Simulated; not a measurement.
We look at the energy of the reaction as written. Reaction: 2 S (Fddd) + C (graphite) + 2 Sc (hcp) → cell A. Negative: the products are lower in energy.

Cell A: a slab of composition Sc2CS2, 5 atoms, hexagonal cell of 3.46 Å (10.4 Å²), symmetry P-3m1 within 0.02 Å, 5.6 Å thick under 15 Å of vacuum, in-plane vectors held at the given values, so it may be strained; planes from bottom to top: S | Sc | C | Sc | S; a model cell; partly filled levels (a metallic host or states in the gap) with PBE; spin state with PBE: run without spin, k-point mesh 10×10×1.
```
Sc2CS2
1.0
    3.46000     0.00000     0.00000
    1.73000     2.99645     0.00000
    0.00000     0.00000    21.06634
C Sc S
1 2 2
Direct
  0.00000   0.00000   0.50000
  0.33333   0.33333   0.56332
  0.66667   0.66667   0.43668
  0.66667   0.66667   0.63318
  0.33333   0.33333   0.36682
```

Reference: S (Fddd), 32 atoms in the cell, k-point mesh 4×4×4 on the run's own vectors. Conventional cell: a = 10.3211 Å, b = 12.6924 Å, c = 24.3750 Å, α = 90.00°, β = 90.00°, γ = 90.00°.

Reference: C (graphite, P6₃/mmc), 4 atoms in the cell, k-point mesh 18×18×6 on the run's own vectors. Conventional cell: a = b = 2.4650 Å, c = 6.7419 Å, α = β = 90.00°, γ = 120.00°.

Reference: Sc (hcp, P6₃/mmc), 2 atoms in the cell, k-point mesh 24×24×12 on the run's own vectors. Conventional cell: a = b = 3.267 Å, c = 5.094 Å, α = β = 90.00°, γ = 120.00°.

Plane-wave PAW calculations with the program, its default PAW set, cutoff 420 eV, 500 eV for r2SCAN. The structures are at rest with PBE+D3(BJ), within the held lattices; other levels are single points on them. Neutral cells; Fermi-Dirac smearing of at most 0.10 eV in the solids, energies taken to zero width. The lattices are those relaxed with PBE+D3(BJ) or held as stated, so at other levels the solids can be strained, which adds to the spread. Larger cells are relaxed from a start prepared with the learned potential CHGNet, on a coarser mesh till forces fall under 0.03 eV/Å, which some starts already meet. A dispersion term (D3(BJ), or D4 for r2SCAN) was computed beside these levels and is taken off wherever the name lacks it. The PAW files were made for PBE and serve at the other functionals too. Space groups of crystals are read within 0.01 Å. No zero-point or thermal terms. No structure search was made; lower ones may exist. Values are for these cell sizes. Cell A has symmetry P-3m1 within 0.02 Å and got no random move, so less symmetric positions, which may lie lower, weren't tried.

Q: Estimate the value that PBE returns for this input.

A: -3.84 eV, for 2 S (Fddd) + C (graphite) + 2 Sc (hcp) → cell A.

Q: How does the value move with the functional?

A: 
```csv
Level,value (eV),less PBE
PBE+D3(BJ),-3.75,0.09
r2SCAN,-4.52,-0.68
r2SCAN+D4,-4.49,-0.65
```

The levels shown span 0.77 eV, from r2SCAN (-4.52) to PBE+D3(BJ) (-3.75).
